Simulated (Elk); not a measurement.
## Electronic structure of magnetic Cr3CdN

Aim: the bands and densities of states of Cr3CdN in the lowest state of several starts.

Method: PBE; all-electron APW+lo, Dirac cores, scalar-relativistic bands, in Elk 11.2.3 (patched build).

## 1. The structure

The structure is cubic, space group Pm-3m (No. 221). The conventional cell has a = 4.024 Å, b = 4.024 Å, c = 4.024 Å, α = 90.00°, β = 90.00°, γ = 90.00°. Nearest to Cd lie 12 Cr at 2.85 Å. Cr has 2 N at 2.01 Å nearest. Nearest to N lie 6 Cr at 2.01 Å. invented: CdCo3N (Pm-3m) with Cr for Co. Farther neighbours and most contacts between anions are not listed.

Structure file:

```cif
data_structure
_symmetry_space_group_name_H-M 'Pm-3m'
_symmetry_Int_Tables_number 221
_cell_length_a 4.0243
_cell_length_b 4.0243
_cell_length_c 4.0243
_cell_angle_alpha 90.000
_cell_angle_beta 90.000
_cell_angle_gamma 90.000
_cell_volume 65.18
loop_
_atom_site_label
_atom_site_type_symbol
_atom_site_symmetry_multiplicity
_atom_site_Wyckoff_symbol
_atom_site_fract_x
_atom_site_fract_y
_atom_site_fract_z
_atom_site_occupancy
Cd1 Cd 1 a 0.00000 0.00000 0.00000 1
Cr1 Cr 3 c 0.00000 0.50000 0.50000 1
N1 N 1 b 0.50000 0.50000 0.50000 1
```

The cell is a made-up one and need not be a known phase.

## 2. The magnetic state

Bands and densities of states are read from a converged potential, so the magnetic state comes first.

This is the lowest of the starts that converged (ferri ++-).

Moments are seeded by fields in the spheres (the last three columns under atoms), set against the wanted direction and reduced each loop.

File elk.in:

```
tasks
  0

xctype
  20

rgkmax
  7.0

nempty
  12

swidth
  0.002

reducebf
  0.5

epsengy
  1e-05

maxscl
  100

lmaxi
  3

spinpol
  .true.

sppath
  './'

avec
  7.60490799128 0.00000000000 0.00000000000
  0.00000000000 7.60490799128 0.00000000000
  0.00000000000 0.00000000000 7.60490799128

atoms
  3
  'Cd.in'
  1
  0.0000000000 0.0000000000 0.0000000000   0.000000 0.000000 0.000000
  'Cr.in'
  3
  0.0000000000 0.5000000000 0.5000000000   0.000000 0.000000 -0.187500
  0.5000000000 0.0000000000 0.5000000000   0.000000 0.000000 -0.187500
  0.5000000000 0.5000000000 0.0000000000   0.000000 0.000000 0.187500
  'N.in'
  1
  0.5000000000 0.5000000000 0.5000000000   0.000000 0.000000 0.000000

ngridk
  6 6 6
```

The run is started by

```sh
$ OMP_NUM_THREADS=4 elk
```

Numbers of over 12 decimals in the logs are rounded to 6 here.

The program printed:

```text
Warning(gndstate): core states of species 1 leak from the muffin-tin :   0.2452434428E-03

--- INFO.OUT ---
┌─────────────────────────┐
│ Elk code version 11.2.3 │
└─────────────────────────┘

All units are atomic (Hartree, Bohr, etc.)

┌─────────────────────────────────────────────────┐
│ Ground-state run starting from atomic densities │
└─────────────────────────────────────────────────┘

Lattice vectors :
   7.604907991       0.000000000       0.000000000
   0.000000000       7.604907991       0.000000000
   0.000000000       0.000000000       7.604907991

Species : 1 (Cd)
 parameters loaded from : Cd.in
 name : cadmium
 nuclear charge    :   -48.00000000
 electronic charge :    48.00000000
 atomic mass :    204912.7176
 muffin-tin radius :    2.600000000
 number of radial points in muffin-tin :   1193
 inner part over the whole radius :   0.9972693929E-02
 number on inner part of muffin-tin    :    850
 approximate nuclear radius :   0.8708852602E-04
 number of mesh points to nuclear radius :    426
 atomic positions (lattice), magnetic fields (Cartesian) :
  1 :   0.00000000  0.00000000  0.00000000    0.00000000  0.00000000  0.00000000

Species : 2 (Cr)
 parameters loaded from : Cr.in
 name : chromium
 nuclear charge    :   -24.00000000
 electronic charge :    24.00000000
 atomic mass :    94783.09202
 muffin-tin radius :    2.144259426
 number of radial points in muffin-tin :    993
 inner part over the whole radius :   0.9879462130E-02
 number on inner part of muffin-tin    :    697
 approximate nuclear radius :   0.6987106690E-04
 number of mesh points to nuclear radius :    331
 atomic positions (lattice), magnetic fields (Cartesian) :
  1 :   0.00000000  0.50000000  0.50000000    0.00000000  0.00000000 -0.18750000
  2 :   0.50000000  0.00000000  0.50000000    0.00000000  0.00000000 -0.18750000
  3 :   0.50000000  0.50000000  0.00000000    0.00000000  0.00000000  0.18750000

Species : 3 (N)
 parameters loaded from : N.in
 name : nitrogen
 nuclear charge    :   -7.000000000
 electronic charge :    7.000000000
 atomic mass :    25532.65216
 muffin-tin radius :    1.608194570
 number of radial points in muffin-tin :    593
 inner part over the whole radius :   0.9783126269E-02
 number on inner part of muffin-tin    :    405
 approximate nuclear radius :   0.4939692610E-04
 number of mesh points to nuclear radius :    171
 atomic positions (lattice), magnetic fields (Cartesian) :
  1 :   0.50000000  0.50000000  0.50000000    0.00000000  0.00000000  0.00000000

Total number of atoms per unit cell :    5
Total muffin-tin volume :    214.9360283
 ratio of muffin-tin to unit cell volume :   0.4886831081

Spin treatment :
 spin-polarised
 global magnetic field (Cartesian) :    0.000000000       0.000000000       0.000000000
 collinear magnetisation in z-direction

Number of Bravais lattice symmetries :   48
Number of crystal symmetries         :   16
Crystal has inversion symmetry
Real symmetric eigensolver will be used

k-point grid :      6     6     6
k-point offset :    0.000000000       0.000000000       0.000000000
k-point set is reduced with full crystal symmetry group
Total number of k-points :       40

Muffin-tin radius times maximum |G+k| :    7.000000000
 using average radius
Maximum |G+k| for APW functions       :    3.289172945
Maximum (1/2)|G+k|²                   :    5.409329331
Maximum |G| for potential and density :    12.00000000
Constant for pseudocharge density :    8
 order of it for each species :   15  15  15
 order of it for pair densities of each species (exact exchange by exxq0 0: 15) :   14  10   4
Radial integration step length :    1

G-vector grid sizes :     30    30    30
Number of G-vectors :    12893

Maximum angular momentum used for
 APW functions            :    8
 outer part of muffin-tin :    6
 inner part of muffin-tin :    3

Number of empty states         :     60
Total number of valence states :    186
Total number of core states    :     62

Third-order local-orbitals added for an l without core states : T
Total number of local-orbitals :     94

Exchange-correlation functional :     20     0     0
 Perdew-Burke-Ernzerhof, Phys. Rev. Lett. 77, 3865 (1996)
 gradient requirement :    1
 generalised gradient approximation (GGA)

Smearing type :    3
 Fermi-Dirac
Smearing width :   0.2000000000E-02
Effective electronic temperature (K) :    631.5500496

Mixing type :    3
 Broyden mixing, J. Phys. A: Math. Gen. 17, L317 (1984)

Kohn-Sham potential initialised from atomic data

┌──────────────────────────────┐
│ Self-consistent loop started │
└──────────────────────────────┘

┌─────────────────┐
│ Loop number : 1 │
└─────────────────┘

Energies :
 Fermi                       :     0.278861
 sum of occupied eigenvalues :     -5220.1863190607
 electron kinetic            :      9091.4835203830
 core electron kinetic       :      8615.0407992932
 Coulomb                     :     -17588.833214544
 Coulomb potential           :     -13937.159133582
 nuclear-nuclear             :     -1200.1588518978
 electron-nuclear            :     -18876.042936810
 Hartree                     :      2487.3685741634
 Madelung                    :     -10620.253647753
 xc potential                :     -374.30664937931
 xc effective B-field        :    -0.153724
 external B-field            :      0.000000
 exchange                    :     -300.41072281083
 correlation                 :     -6.082368
 electron entropic           :    -0.15199400122324E-02
 total energy                :     -8803.8443045914
 (external B-field energy excluded from total)

Density of states at Fermi energy :    113.0146616
 (states/Hartree/unit cell)

Estimated indirect band gap :   0.1473496846E-03
 from k-point 7 to k-point 33
Estimated direct band gap   :   0.4084548870E-02
 at k-point 9

Charges :
 core                        :    62.00000000
 valence                     :    65.00000000
 interstitial                :    8.560880844
 muffin-tins (core leakage)
  species : 1 (Cd)
   atom 1                    :    47.00601421     (  0.2650497777E-03)
  species : 2 (Cr)
   atom 1                    :    21.43002839     ( -0.2165817374E-06)
   atom 2                    :    21.43002839     ( -0.2165817374E-06)
   atom 3                    :    21.51613115     ( -0.2165817374E-06)
  species : 3 (N)
   atom 1                    :    7.056917023     (  0.1141459583E-05)
 total in muffin-tins        :    118.4391192
 total calculated charge     :    126.9990445
 total charge                :    127.0000000
 error                       :   0.9554884962E-03

Moments :
 interstitial                :   0.1487214416
 muffin-tins
  species : 1 (Cd)
   atom 1                    :  -0.5590220020E-02
  species : 2 (Cr)
   atom 1                    :    1.491131475
   atom 2                    :    1.491131475
   atom 3                    :   -1.637674450
  species : 3 (N)
   atom 1                    :  -0.6974841437E-02
 total in muffin-tins        :    1.332023438
 total moment                :    1.480744880

[... earlier loops left out ...]

┌──────────────────┐
│ Loop number : 34 │
└──────────────────┘

Energies :
 Fermi                       :     0.339771
 sum of occupied eigenvalues :     -5214.4622915241
 electron kinetic            :      9110.4816624741
 core electron kinetic       :      8614.1352665165
 Coulomb                     :     -17605.777585766
 Coulomb potential           :     -13924.154396729
 nuclear-nuclear             :     -1200.1588518978
 electron-nuclear            :     -18923.452356946
 Hartree                     :      2517.8336230775
 Madelung                    :     -10643.700387401
 xc potential                :     -400.48926664461
 xc effective B-field        :    -0.300290
 external B-field            :      0.000000
 exchange                    :     -302.05351441683
 correlation                 :     -6.081982
 electron entropic           :    -0.12494352564658E-02
 total energy                :     -8803.4326688132
 (external B-field energy excluded from total)

Density of states at Fermi energy :    90.74725769
 (states/Hartree/unit cell)

Estimated indirect band gap :   0.8871376937E-03
 from k-point 33 to k-point 25
Estimated direct band gap   :   0.3571036216E-02
 at k-point 33

Charges :
 core                        :    62.00000000
 valence                     :    65.00000000
 interstitial                :    7.581165273
 muffin-tins (core leakage)
  species : 1 (Cd)
   atom 1                    :    46.92077440     (  0.2452434428E-03)
  species : 2 (Cr)
   atom 1                    :    22.15974386     ( -0.2166060735E-06)
   atom 2                    :    22.15974386     ( -0.2166060735E-06)
   atom 3                    :    22.15191101     ( -0.2166059776E-06)
  species : 3 (N)
   atom 1                    :    6.026661600     (  0.1180350616E-05)
 total in muffin-tins        :    119.4188347
 total calculated charge     :    126.9992176
 total charge                :    127.0000000
 error                       :   0.7823831137E-03

Moments :
 interstitial                :   0.1384906385
 muffin-tins
  species : 1 (Cd)
   atom 1                    :  -0.2091414232E-01
  species : 2 (Cr)
   atom 1                    :    2.050758754
   atom 2                    :    2.050758754
   atom 3                    :   -2.389458341
  species : 3 (N)
   atom 1                    :  -0.3812978545E-01
 total in muffin-tins        :    1.653015238
 total moment                :    1.791505877

┌──────────────────────────────┐
│ Self-consistent loop stopped │
└──────────────────────────────┘

Warning : core states of species 1 leak from the muffin-tin :   0.2452434428E-03

Wrote STATE.OUT
```

Wall time 7.5 min (4 threads of Arm Neoverse V2, shared host); peak memory 0.51 GiB; 30 min of CPU time.

Spin moment in the muffin-tin sphere by atom:

| atom | spin moment in the muffin-tin sphere (μB) |
| --- | --- |
| Cd1 | -0.02 |
| Cr2 | 2.05 |
| Cr3 | 2.05 |
| Cr4 | -2.39 |
| N5 | -0.04 |

Numbers from this step:

```
density of states at the Fermi level : 3.335 states/eV/cell
moment between the spheres           : 0.1385 μB
magnetization                        : 1.792 μB
final state                          : ferrimagnetic
```

## 3. Bands and density of states

The potential is kept. Point names follow a standard table for this cell's lattice and can differ from other conventions. The density of states is interpolated from the levels on the mesh (so its value at the Fermi level can differ from the smeared one of the ground-state run), and the bands are solved anew along a path of special points.

File elk.in:

```
tasks
  10
  20
  15

xctype
  20

rgkmax
  7.0

nempty
  12

swidth
  0.002

reducebf
  0.5

epsengy
  1e-05

maxscl
  100

lmaxi
  3

spinpol
  .true.

sppath
  './'

avec
  7.60490799128 0.00000000000 0.00000000000
  0.00000000000 7.60490799128 0.00000000000
  0.00000000000 0.00000000000 7.60490799128

atoms
  3
  'Cd.in'
  1
  0.0000000000 0.0000000000 0.0000000000   0.000000 0.000000 0.000000
  'Cr.in'
  3
  0.0000000000 0.5000000000 0.5000000000   0.000000 0.000000 -0.000187
  0.5000000000 0.0000000000 0.5000000000   0.000000 0.000000 -0.000187
  0.5000000000 0.5000000000 0.0000000000   0.000000 0.000000 0.000187
  'N.in'
  1
  0.5000000000 0.5000000000 0.5000000000   0.000000 0.000000 0.000000

ngridk
  6 6 6

wplot
  300 60 1
  -0.35000 0.25000

plot1d
  7 84
  0.00000000 0.00000000 0.00000000
  0.00000000 0.50000000 0.00000000
  0.50000000 0.50000000 0.00000000
  0.00000000 0.00000000 0.00000000
  0.00000000 0.00000000 0.50000000
  0.00000000 0.50000000 0.50000000
  0.50000000 0.50000000 0.50000000
```

The run is started by

```sh
$ OMP_NUM_THREADS=4 elk
```

The program printed:

```text
┌─────────────────────────────────┐
│ Elk code version 11.2.3 started │
└─────────────────────────────────┘

Info(readinput): the functional depends on the density's gradient
 muffin-tin radial points multiplied by    2.00000
 (not where nrmtscf is given)

┌───────────────────┐
│ Current task : 10 │
└───────────────────┘
Info(checkmt): changed muffin-tin radius of species 2 (Cr) from   2.4000 to   2.1443
Info(checkmt): changed muffin-tin radius of species 3 (N) from   1.8000 to   1.6082

Info(writedos):
 Total density of states written to TDOS.OUT

 Partial density of states written to PDOS_Sss_Aaaaa.OUT
 for all species and atoms

 Spin-quantisation axis :    0.000000000       0.000000000       1.000000000

 Eigenvalues of a random matrix symmetrised with the site
 symmetries in the Yₗₘ basis written to ELMIREP.OUT for all
 species and atoms. Degenerate eigenvalues correspond to
 irreducible representations of each site symmetry group

 Interstitial density of states written to IDOS.OUT

 Fermi energy is at zero in plots

 DOS units are states/Hartree/unit cell

┌───────────────────┐
│ Current task : 20 │
└───────────────────┘

Info(bandstr):
 Band structure plot written to BAND.OUT

 Fermi energy is at zero in plot

 Vertex location lines written to BANDLINES.OUT

┌───────────────────┐
│ Current task : 15 │
└───────────────────┘

Info(writelsj):
 muffin-tin L, S and J expectation values written to LSJ.OUT

┌──────────────────┐
│ Elk code stopped │
└──────────────────┘
```

Wall time 85 s (4 threads); peak memory 0.78 GiB.

The electronic bands at the labelled points (eV, zero at the Fermi level; # counts the bands kept):

| point | up #17 | up #18 | up #19 | up #20 | down #15 | down #16 | down #17 | down #18 |
| --- | --- | --- | --- | --- | --- | --- | --- | --- |
| Γ | -0.31 | 0.65 | 0.75 | 1.50 | -0.39 | 0.26 | 1.36 | 1.36 |
| 0.46 of the way | -0.52 | 0.60 | 0.61 | 0.98 | -0.20 | 0.10 | 0.62 | 0.89 |
| X | 0.26 | 0.46 | 0.49 | 0.56 | 0.22 | 0.25 | 0.43 | 0.53 |
| 0.46 of the way | 0.27 | 0.42 | 0.46 | 0.69 | -0.15 | 0.07 | 0.12 | 0.45 |
| M | 0.30 | 0.30 | 0.85 | 1.06 | -0.91 | -0.32 | 0.18 | 0.18 |
| halfway | -0.47 | 0.18 | 0.99 | 1.29 | -0.19 | 0.14 | 0.19 | 0.29 |
| Γ | -0.31 | 0.65 | 0.75 | 1.50 | -0.39 | 0.26 | 1.36 | 1.36 |
| 0.54 of the way | -0.56 | -0.32 | 0.76 | 1.01 | -0.64 | 0.48 | 0.48 | 0.66 |
| Z | -0.51 | -0.30 | 0.26 | 0.74 | -0.96 | 0.12 | 0.12 | 0.61 |
| 0.54 of the way | -0.65 | -0.22 | 0.32 | 0.50 | -0.64 | -0.19 | 0.10 | 1.04 |
| R | -0.69 | -0.28 | 0.23 | 0.39 | -0.14 | -0.02 | 0.23 | 0.93 |
| 0.54 of the way | -0.72 | -0.61 | 0.12 | 0.84 | -0.67 | 0.15 | 0.25 | 0.49 |
| A | -0.88 | -0.65 | -0.31 | 1.02 | -0.93 | -0.75 | 0.18 | 0.21 |

The density of states has structure finer than the step of the table below, so its rows give means over 1 eV, whole bins alone (the curve runs from -9.52 to 6.75 eV). Peaks (eV: height): up -8.8: 19.7, -4.8: 4.73, -0.7: 4.76, 1.0: 4.99; down -8.8: 19.8, -4.7: 4.18, -2.2: 4.96, 1.9: 4.71; Cd1 d up -8.8: 18.1; Cd1 d down -8.8: 18.3; Cr2 d up -2.2: 1.18, -0.7: 1.77, 0.8: 1.08, 1.0: 1.07.

Table of density of states by energy, zero at the Fermi level; means over each step; 7 of 8 lines; values in states/eV/cell:

| energy (eV) | up | down | Cd1 d up | Cd1 d down | Cr2 d up | Cr2 d down | N5 p up |
| --- | --- | --- | --- | --- | --- | --- | --- |
| -9 | 4.91 | 4.93 | 4.52 | 4.55 | 0.0155 | 0.0100 | 0.0152 |
| -8 | 0.0884 | 0.0665 | 0.0845 | 0.0636 | 7.3e-5 | 3.6e-5 | 3.3e-5 |
| -7 | 1.30 | 1.20 | 0.0451 | 0.0386 | 0.0641 | 0.0365 | 0.343 |
| -6 | 0.907 | 0.906 | 0.0204 | 0.0219 | 0.0637 | 0.0409 | 0.324 |
| -5 | 1.78 | 1.85 | 0.0248 | 0.0251 | 0.140 | 0.0820 | 0.489 |
| -4 | 0.0807 | 0.0789 | 8.8e-4 | 8.1e-4 | 0.0101 | 0.00397 | 0.00928 |
| -3 | 1.07 | 0.751 | 0.0120 | 0.00799 | 0.216 | 0.0447 | 0.0245 |
| -2 | 3.16 | 2.74 | 0.0503 | 0.0380 | 0.894 | 0.201 | 0.0339 |
| -1 | 3.15 | 2.05 | 0.0404 | 0.0288 | 1.16 | 0.248 | 0.0428 |
| 0 | 2.00 | 2.54 | 0.0278 | 0.0404 | 0.599 | 0.589 | 0.0523 |
| 1 | 2.65 | 2.10 | 0.0243 | 0.0269 | 0.600 | 0.702 | 0.0479 |
| 2 | 1.90 | 3.22 | 0.00696 | 0.0175 | 0.185 | 1.24 | 0.0767 |
| 3 | 1.17 | 1.46 | 0.00884 | 0.0103 | 0.163 | 0.430 | 0.107 |
| 4 | 1.61 | 1.53 | 0.0172 | 0.0153 | 0.193 | 0.321 | 0.154 |
| 5 | 0.897 | 0.993 | 0.0211 | 0.0174 | 0.0682 | 0.195 | 0.0670 |
| 6 | 0.473 | 0.607 | 0.0154 | 0.0216 | 0.0297 | 0.0781 | 0.0292 |

## 4. Results

```json
{
 "state": "ferrimagnetic",
 "largest moment": "2.39 μB"
}
```

**Reading.** Right at the Fermi level (the table gives means over its steps) the density of states is 1.2 states/eV a cell for spin up and 2.5 for spin down. The state is the lowest of the starts that converged. These are Kohn–Sham levels without spin–orbit coupling. With a GGA and lmaxo under 10 this build's totals carry angular errors that reach some ten meV an atom in oxides, so smaller differences are in doubt.

[Logs and program files are shortened in this print: banners, set-up blocks, solver, clock and traceback lines can be left out without a mark of their own.]

[Logs are printed without paths, hosts, clocks, repeated set-up lines and the standing remarks that a program may print on its own settings, such as how far it seeks lower states.]

[Hosts, paths, dates, database ids (printed as entryN), source tags and the programs' standing remarks are cut or masked in the printed files.]

[Where a cell is said to come from a database of computed structures, the database is the Materials Project.]
